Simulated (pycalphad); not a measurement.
All values are pycalphad results on the COST 507 light-alloy database (1999) (1 atm), not direct measurements. The data set is of 1999 and partly superseded. Diffusion is slow at the low end, where real alloys seldom reach equilibrium.

Molar enthalpy of Al-5.54Ti (at.%) in equilibrium (SER reference):

```
T (K)  H (kJ/mol)              phases
-----  ----------  ------------------
1850        53.05              LIQUID
1770        50.45              LIQUID
1690        47.85              LIQUID
1610        45.26              LIQUID
1530        42.68              LIQUID
1490        41.39              LIQUID
1450        40.06  LIQUID + AL3M_D022
1370        35.00  LIQUID + AL3M_D022
1290        31.24  LIQUID + AL3M_D022
1210        28.04  LIQUID + AL3M_D022
1130        25.13  LIQUID + AL3M_D022
1050        22.38  LIQUID + AL3M_D022
970         19.72  LIQUID + AL3M_D022
930         10.23  FCC_A1 + AL3M_D022
890          8.86  FCC_A1 + AL3M_D022
810          6.24  FCC_A1 + AL3M_D022
730          3.77  FCC_A1 + AL3M_D022
650          1.40  FCC_A1 + AL3M_D022
570         -0.87  FCC_A1 + AL3M_D022
```

Cooling from 1490 K to 930 K, across the freezing range, releases 31.2 kJ/mol, or 1110 J/g. The slope is 32 J/(mol K) in the liquid and 34 J/(mol K) just below the solidus, where it includes any heat of precipitation. Liquidus 1451 K, solidus 938 K. Changes were sought between steps of 40 K, so a narrower field can be missed.

Database names, with the compositions (at.%) that they take in these runs: AL3M_D022: Al 75 Ti 25. FCC_A1 is fcc.
